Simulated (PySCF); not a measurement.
Gas-phase reaction: SbBr₃ + 6 H ⇌ SbH₃ + 3 HBr

Method: PySCF energies plus ideal-gas RRHO corrections (1 bar). † marks an energy on the PBE0/def2-TZVP geometry and frequencies; other levels use their own. MP2 and CCSD(T) freeze the core. Open shells (unrestricted): H (multiplicity 2); the rest are closed-shell singlets. B3LYP is the form with VWN-RPA correlation. Sb: scalar-relativistic def2 core potential, no spin-orbit coupling. Br: all electrons, no relativistic terms. MP2 isn't extrapolated to the basis-set limit; its ΔH°(298 K) is -998.4 kJ in def2-SVP and -1021.4 kJ in def2-TZVPP. CCSD(T) isn't extrapolated to the basis-set limit; its ΔH°(298 K) is -1096.0 kJ in def2-SVP and -1121.2 kJ in def2-TZVPP. The harmonic model lacks anharmonicity and excited electronic states, which grow with temperature; levels with a mode under 35 cm⁻¹ are left out. Soft modes under 120 cm⁻¹ make the harmonic entropy rough for SbBr₃.

| level | ΔE electronic, kJ | ΔH°(298 K), kJ | ΔS°(298 K), J/K | ΔG°(2000 K), kJ |
|---|---|---|---|---|
| B3LYP/def2-TZVP† | -1181 | -1109 | -235 | -516 |
| BLYP/def2-TZVP† | -1159 | -1087 | -235 | -494 |
| CCSD(T)/def2-SVP† | -1168 | -1096 | -235 | -503 |
| HF/def2-TZVP† | -889 | -818 | -235 | -224 |
| MP2/def2-SVP† | -1070 | -998 | -235 | -405 |
| PBE/def2-SVP | -1104 | -1036 | -238 | -439 |
| PBE/def2-TZVP† | -1099 | -1027 | -235 | -434 |
| PBE0/def2-SVP† | -1125 | -1053 | -235 | -460 |
| PBE0/def2-TZVP | -1111 | -1039 | -235 | -446 |
| ωB97M-V/def2-TZVP† | -1161 | -1089 | -235 | -496 |
ΔH° is lowest at B3LYP/def2-TZVP† and highest at HF/def2-TZVP†. No reference value is set beside these.
